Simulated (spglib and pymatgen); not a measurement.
Space group P-62m (No. 189); a = b = 8.3968 Å, c = 4.1669 Å, α = β = 90.00°, γ = 120.00°

| atom | site | symmetry | x | y | z |
|---|---|---|---|---|---|
| Tb | 3f | m2m | 0.2298 | 0.2298 | 0.0000 |
| Tb | 3g | m2m | 0.6068 | 0.6068 | 0.5000 |
| Fe | 1b | -62m | 0.0000 | 0.0000 | 0.5000 |
| Bi | 2c | -6.. | 0.3333 | 0.6667 | 0.0000 |

How many optical modes are there at Γ, of which symmetry, and which show in IR and Raman spectra?

Point group -6m2, 9 atoms in the primitive cell, 27 modes. Γ = 2A1' + 2A2' + 7E' + A1'' + 4A2'' + 2E''. Acoustic: E' + A2''. IR active: 6E' + 3A2''. Raman active: 2A1' + 6E' + 2E''. Silent: 2A2' + A1''. (Labels as in phonopy's character tables, standard setting.)

The structure is the DFT-relaxed one (GGA, GGA+U or r2SCAN) of Materials Project entry mp-22972. Worked out with spglib and pymatgen to 0.01 Å.
